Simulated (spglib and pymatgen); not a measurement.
NdSb2Au: one structure

A powder of NdSb₂Au is tetragonal.

Simulated powder pattern, Co Kα, λ = 1.79026 Å (kinematic, ideal powder, no thermal factors, no anomalous dispersion; the 18 strongest lines at most, above 1 %, up to 2θ = 90°):

```
2θ (°)  I/Imax (%)
------  ----------
9.84            31
19.76          5.3
30.78          8.5
38.23          6.3
39.00          100
40.14           14
45.29          7.6
46.96          4.0
47.78           35
53.10          7.5
56.63          6.6
64.12           15
69.89           11
72.18          7.2
77.18          5.5
81.83          4.1
83.05           25
83.78          7.5
```

Task: What lattice and cell parameters give these lines?

Result: Centring P, a = 4.4203 Å, b = 4.4203 Å, c = 10.4344 Å, α = 90.00°, β = 90.00°, γ = 90.00°. Lines: 9.84° (001), 19.76° (002), 30.78° (102), 38.23° (103), 39.00° (112), 40.14° (004), 45.29° (113), 46.96° (104), 47.78° (200), 53.10° (114), 56.63° (105), 64.12° (204), 69.89° (220), 72.18° (116), 77.18° (215), 81.83° (206), 83.05° (312), 83.78° (224). The structure behind the pattern has space group P4/nmm, origin choice 1 (No. 129); the lines alone need not fix it.

The structure is the DFT-relaxed one (GGA, GGA+U or r2SCAN) of Materials Project entry mp-1079312. (spglib and pymatgen; tolerance 0.01 Å.)
